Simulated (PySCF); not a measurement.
tellurophene (C₄H₄Te), singlet, at a GFN2-xTB geometry (all electrons, no relativity). Base run: HF/STO-3G (PySCF).

PySCF was given this input:
```python
from pyscf import gto, scf

mol = gto.M(
    atom='''
C     0.51514840   -1.96389458   -0.63114858
C    -0.89984360   -1.82959129   -0.60289761
C    -1.40051607   -0.63668794   -0.22155622
Te    0.07551653    0.74466981    0.24224604
C     1.24591129   -0.88787232   -0.27439338
H     0.97480673   -2.89421104   -0.92779972
H    -1.53762454   -2.65574482   -0.87763785
H    -2.44786994   -0.40604627   -0.15809830
H     2.31962786   -0.85855104   -0.25328362
''',
    basis='sto-3g',
    verbose=4,
)

mf = scf.RHF(mol)
mf.kernel()
mf.analyze()
```

The base run was repeated with changes; each row names its change, and settings that it needs were set with it.

| change | E (Eh) | HOMO (eV) | HOMO-LUMO gap (eV) | dipole (D) | core-seconds (rough) |
|---|---|---|---|---|---|
| base | -6699.02863 | -6.47 | 13.17 | 0.41 | 1 |
| functional = mn15 | -6697.39573 | -5.11 | 8.03 | 0.11 | 8 |
| functional = mn12l | -6694.94897 | -3.49 | 5.59 | 0.10 | 9 |
| functional = tpssh | -6702.01923 | -4.15 | 5.93 | 0.14 | 9 |
| functional = b3lyp; dispersion = d4 | -6702.17280 | -4.40 | 6.51 | 0.09 | 7 |
| functional = bhandhlyp | -6702.25758 | -5.39 | 8.93 | 0.23 | 7 |
| functional = blyp | -6701.93186 | -3.45 | 4.93 | 0.05 | 6 |
| functional = wb97x | -6702.31541 | -6.80 | 11.31 | 0.43 | 20 |
| functional = revpbe | -6701.78392 | -3.63 | 5.00 | 0.09 | 6 |
| functional = x3lyp | -6701.92343 | -4.40 | 6.65 | 0.10 | 7 |
| functional = blyp; dispersion = d3zero | -6701.93644 | -3.45 | 4.93 | 0.05 | 6 |
| functional = o3lyp | -6703.87458 | -4.09 | 5.90 | 0.13 | 6 |
| functional = m062x | -6702.38624 | -5.50 | 8.90 | 0.26 | 8 |

Totals shift with the method and basis; they matter in differences.
